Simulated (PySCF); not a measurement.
One reaction down a group: Si, Ge, Sn

The same gas-phase reaction for Si, Ge, Sn:
- 2 SiO2 → Si2O2 + 2 O
- 2 GeO2 → Ge2O2 + 2 O
- 2 SnO2 → Sn2O2 + 2 O

Method: PySCF energies plus ideal-gas RRHO corrections (1 bar). † marks an energy on the PBE0/def2-TZVP geometry and frequencies; other levels use their own. MP2 freezes the core. Open shells (unrestricted): O (multiplicity 3, electronic degeneracy 9); the rest are closed-shell singlets. Spin-orbit splitting is ignored; it lowers the true energy and changes the entropy of O. B3LYP is the form with VWN-RPA correlation. Sn: scalar-relativistic def2 core potential, no spin-orbit coupling. Ge: all electrons, no relativistic terms. Si2O2, GeO2, Ge2O2, SnO2, Sn2O2: computed as isolated molecules; such fragments, hydroxides, amides, oligomers or adducts are transient or little studied in the gas. MP2 isn't extrapolated to the basis-set limit. The harmonic model lacks anharmonicity and excited electronic states, which grow with temperature; levels with a mode under 35 cm⁻¹ are left out.

ΔH°(298 K) in kJ, by level:

```json
[
 {"level": "ωB97M-V/def2-TZVP†", "Si": "592.1", "Ge": "330.9", "Sn": "119.0"},
 {"level": "MP2/def2-SVP†", "Si": "628.8", "Ge": "417.3", "Sn": "134.6"},
 {"level": "PBE/def2-SVP", "Si": "688.4", "Ge": "469.2", "Sn": "239.0"},
 {"level": "ωB97X-V/def2-TZVP†", "Si": "598.9", "Ge": "348.4", "Sn": "132.8"},
 {"level": "PBE/def2-TZVP†", "Si": "723.1", "Ge": "497.2", "Sn": "308.1"},
 {"level": "B3LYP/def2-TZVP†", "Si": "626.3", "Ge": "366.4", "Sn": "163.5"}
]
```

At ωB97M-V/def2-TZVP†, ΔH° falls from Si to Sn, over a range of 473.1 kJ; the steps are -261.2, -211.9 kJ. 6 of the 6 levels shown give the same order. The levels scatter most for Sn (189.1 kJ between the highest and the lowest) and least for Si (131.0 kJ). ΔS°(298 K) runs from 125.7 to 132.1 J/K, so TΔS° at 298 K spreads over 1.9 kJ among the members, against 473.1 kJ for ΔH°.

Free energies at ωB97M-V/def2-TZVP†:

```
member  ΔS°(298 K), J/K  ΔG°(298 K), kJ  ΔG°(800 K), kJ         ΔG° changes sign
------  ---------------  --------------  --------------  -----------------------
Si                131.5             553             484  none from 298 to 2500 K
Ge                132.1             291             222           2000 to 2500 K
Sn                125.7              82              16            800 to 1000 K
```

The NASA 1993 table holds none of these reactions whole; the comparison is among the levels.
